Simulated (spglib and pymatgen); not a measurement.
```yaml
crystal:
  lattice:
    - [-3.63649, 3.63649, 5.00770]
    - [3.63649, -3.63649, 5.00770]
    - [3.63649, 3.63649, -5.00770]
  atoms:
    - { symbol: Cs, position: [0.00000, 0.00000, 0.00000] }
    - { symbol: Cs, position: [0.75000, 0.25000, 0.50000] }
    - { symbol: Cu, position: [0.37500, 0.12500, 0.75000] }
    - { symbol: Cu, position: [0.37500, 0.62500, 0.25000] }
    - { symbol: Cu, position: [0.87500, 0.62500, 0.25000] }
    - { symbol: Cu, position: [0.37500, 0.62500, 0.75000] }
    - { symbol: F, position: [0.31001, 0.31001, 0.62001] }
    - { symbol: F, position: [0.43999, 0.93999, 0.87999] }
    - { symbol: F, position: [0.68999, 0.68999, 0.37999] }
    - { symbol: F, position: [0.06001, 0.56001, 0.12001] }
    - { symbol: F, position: [0.43999, 0.56001, 0.50000] }
    - { symbol: F, position: [0.31001, 0.68999, 0.00000] }
    - { symbol: F, position: [0.06001, 0.93999, 0.50000] }
    - { symbol: F, position: [0.68999, 0.31001, 0.00000] }
    - { symbol: F, position: [0.69665, 0.69665, 0.00000] }
    - { symbol: F, position: [0.05335, 0.55335, 0.50000] }
    - { symbol: F, position: [0.44665, 0.94665, 0.50000] }
    - { symbol: F, position: [0.30335, 0.30335, 0.00000] }
```

Q: Give it as an XYZ file.

A: 
```xyz
18
Lattice="-3.6365 3.6365 5.0077 3.6365 -3.6365 5.0077 3.6365 3.6365 -5.0077" Properties=species:S:1:pos:R:3 pbc="T T T"
Cs     0.0000     0.0000     0.0000
Cs     0.0000     3.6365     2.5038
Cu     1.8182     3.6365    -1.2519
Cu     1.8182     0.0000     3.7558
Cu     0.0000     1.8182     6.2596
Cu     3.6365     1.8182     1.2519
F      2.2547     2.2547     0.0000
F      5.0183     1.3818     2.5038
F      1.3818     1.3818     5.0077
F      2.2547    -1.3818     2.5038
F      2.2547     1.3818     2.5038
F      1.3818    -1.3818     5.0077
F      5.0183    -1.3818     2.5038
F     -1.3818     1.3818     5.0077
F      0.0000     0.0000     6.9772
F      3.6365     0.0000     0.5343
F      3.6365     0.0000     4.4734
F      0.0000     0.0000     3.0382
```

Structure: Materials Project mp-14581, relaxed with DFT. (spglib and pymatgen; tolerance 0.01 Å.)
